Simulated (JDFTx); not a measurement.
- surface: BaAu2(0001), Ba outermost, slab composition Ba2Au2
- bulk: BaAu2, P6/mmm, lattice of mp-30363 (not re-optimised)
- slab: 4 atoms in 3 planes, 1x1, 4.2 Å between the outermost planes
- in-plane cell: 4.860 × 4.860 Å, 20.46 Å²
- cell height: 20.2 Å
- sampling: 6×6×1 k mesh, Fermi smearing 0.01 Ha, no spin polarisation

Whether this polymorph is the ambient one wasn't checked.

Method: PBE, GBRV ultrasoft potentials, plane waves to 20/100 Ha, in a modified build of JDFTx. Vacuum. The outer atoms relax from bulk positions, keeping the cell's symmetry; the lattice is not PBE's own optimum in this code, and that strain can shift the moves by a few hundredths of an ångström. Input:

```
lattice \
  9.1848816613 -4.5924408306 0.0000000000 \
  0.0000000000 7.9543408584 0.0000000000 \
  0.0000000000 0.0000000000 38.1724677174
coords-type Lattice
ion Au 0.3333333330 0.6666666670 0.0000000000 0
ion Au 0.6666666670 0.3333333330 0.0000000000 0
ion Ba 0.0000000000 0.0000000000 -0.1043084160 1
ion Ba 0.0000000000 0.0000000000 0.1043084160 1
ion-species pseudo/au_pbe_v1.upf
ion-species pseudo/ba_pbe_v1.upf
elec-cutoff 20 100
elec-ex-corr gga-PBE
coulomb-interaction Slab 001
coulomb-truncation-embed 0 0 0
kpoint-folding 6 6 1
elec-smearing Fermi 0.01
lcao-params 10
elec-n-bands 31
electronic-scf nIterations 100 energyDiffThreshold 1e-07
ionic-minimize nIterations 10 energyDiffThreshold 1e-5 knormThreshold 4e-4
dump-name vac.$VAR
dump End State Ecomponents EigStats BandEigs Forces ElecDensity IonicPositions Fillings Kpoints Dtot
```

Question: How far do the free atoms of the upper face move along the normal, and how much energy is released?

Answer: Ba (atom 4) -0.15 Å (positive: outward). The free energy falls by 0.082 eV per cell, 32 mJ/m².
